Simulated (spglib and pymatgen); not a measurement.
**KMnPO4: one structure**

KMnPO4: triclinic, a = 5.5665 Å, b = 8.7832 Å, c = 9.0574 Å, α = 88.03°, β = 89.14°, γ = 87.72°.

Question: Compute d for (3 -1 3) and (322) and their interplanar angle.

Answer: d(3 -1 3) = 1.550 Å, d(322) = 1.632 Å, angle between normals 33.4°; both lie in the zone [-8 3 9].

Question: Give the spacings of the planes (3 -2 0) and (1 -1 1) and the angle between them.

Answer: d(3 -2 0) = 1.684 Å, d(1 -1 1) = 4.101 Å, angle between normals 28.7°; both lie in the zone [-2 -3 -1].

Question: Give the spacings of the planes (120) and (2 -2 1) and the angle between them.

Answer: d(120) = 3.512 Å, d(2 -2 1) = 2.233 Å, angle between normals 85.5°; both lie in the zone [2 -1 -6].

The structure is the DFT-relaxed one (GGA, GGA+U or r2SCAN) of Materials Project entry mp-555605. By spglib and pymatgen, symprec 0.01 Å.
